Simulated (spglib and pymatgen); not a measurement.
Space group Pm-3m (No. 221); a = b = c = 3.186 Å, α = β = γ = 90.00°

| atom | site | symmetry | x | y | z |
|---|---|---|---|---|---|
| Nb | 1a | m-3m | 0.0000 | 0.0000 | 0.0000 |
| Ru | 1b | m-3m | 0.5000 | 0.5000 | 0.5000 |

All Ru atoms are moved by 0.15 Å along [001], the rest is kept.

**Question.** Give the symmetry of the changed crystal and its independent sites.

**Answer.** Tetragonal, point group 4mm (order 8, from 48), Pearson symbol tP2. Sites in one of the equivalent settings:

Space group P4mm (No. 99); a = b = c = 3.186 Å, α = β = γ = 90.00°

```
atom  site  symmetry       x       y       z
----  ----  --------  ------  ------  ------
Nb      1a       4mm  0.0000  0.0000  0.0000
Ru      1b       4mm  0.5000  0.5000  0.5471
```

Structure: Materials Project mp-11516, relaxed with DFT. Worked out with spglib and pymatgen to 0.01 Å.
